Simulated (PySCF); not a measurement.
Gas-phase reaction: 2 H2S → H2S2 + 2 H

Energies from PySCF, thermal terms from the rigid-rotor harmonic-oscillator model, ideal gas at 1 bar. † marks an energy on the PBE0/def2-TZVP geometry and frequencies; other levels use their own. MP2 and CCSD(T) freeze the core. 6-31G* has spherical d functions here. Open shells (unrestricted): H (multiplicity 2); the rest are closed-shell singlets. No R ln 2 is added for the mirror-image form of H2S2. MP2 isn't extrapolated to the basis-set limit; its ΔH°(298 K) is 475.8 kJ in def2-SVP and 472.3 kJ in def2-TZVPP. CCSD(T) isn't extrapolated to the basis-set limit; its ΔH°(298 K) is 499.6 kJ in def2-SVP and 498.1 kJ in def2-TZVPP. The harmonic model lacks anharmonicity and excited electronic states, which grow with temperature; levels with a mode under 35 cm⁻¹ are left out. Internal rotation in H2S2 is treated as a harmonic vibration of one conformer, which makes the entropy rough.

ΔH° and ΔS° at 298 K: CCSD(T)/def2-TZVPP† 498 kJ, 69 J/K; HF/6-31G* 401 kJ, 69 J/K; HF/def2-TZVP† 404 kJ, 69 J/K; MP2/def2-SVP† 476 kJ, 69 J/K.

With the heat capacities included, give log10 K (1 bar) at 500, 1000, 1400, 1600, 2000 K from CCSD(T)/def2-TZVPP†, HF/6-31G*, HF/def2-TZVP†, MP2/def2-SVP†.


```tsv
T (K)	CCSD(T)/def2-TZVPP†	HF/6-31G*	HF/def2-TZVP†	MP2/def2-SVP†
500	-48.3	-38.1	-38.5	-46.0
1000	-21.8	-16.7	-16.9	-20.6
1400	-14.0	-10.4	-10.5	-13.2
1600	-11.6	-8.4	-8.5	-10.9
2000	-8.1	-5.6	-5.7	-7.6
```
